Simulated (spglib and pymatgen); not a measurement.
Ca4Ni4Ge3 in Cmcm

```cif
data_Ca16Ge12Ni16
_chemical_formula_sum 'Ca16 Ni16 Ge12'
_space_group_name_H-M_alt 'Cmcm'
_space_group_IT_number 63
_space_group_name_Hall '-C 2c 2'
_cell_length_a 4.17597
_cell_length_b 10.38510
_cell_length_c 19.82878
_cell_angle_alpha 90.000
_cell_angle_beta 90.000
_cell_angle_gamma 90.000
loop_
_atom_site_label
_atom_site_type_symbol
_atom_site_symmetry_multiplicity
_atom_site_Wyckoff_symbol
_atom_site_fract_x
_atom_site_fract_y
_atom_site_fract_z
_atom_site_occupancy
Ca1 Ca 4 c 0.00000 0.73137 0.25000 1
Ca2 Ca 8 f 0.00000 0.44314 0.15019 1
Ca3 Ca 4 a 0.00000 0.00000 0.00000 1
Ni1 Ni 8 f 0.00000 0.27246 0.03372 1
Ni2 Ni 8 f 0.00000 0.15571 0.14341 1
Ge1 Ge 4 c 0.00000 0.03329 0.25000 1
Ge2 Ge 8 f 0.00000 0.71664 0.08719 1
```

Problem. Describe the stacking of atomic layers parallel to (100) and the surface mesh of an ideal cut.

Solution. Surface mesh 10.385 Å × 19.829 Å, angle 90.0°, area 205.92 Å². The stacking repeats (up to a lateral shift) every 2.088 Å. Layers (atoms within 0.1 Å grouped), per mesh:

```tsv
layer	height (Å)	atoms	gap to next (Å)
1	0.00	Ca8 Ge6 Ni8	2.09
```

The structure is the DFT-relaxed one (GGA, GGA+U or r2SCAN) of Materials Project entry mp-1192309. (spglib and pymatgen; tolerance 0.01 Å.)
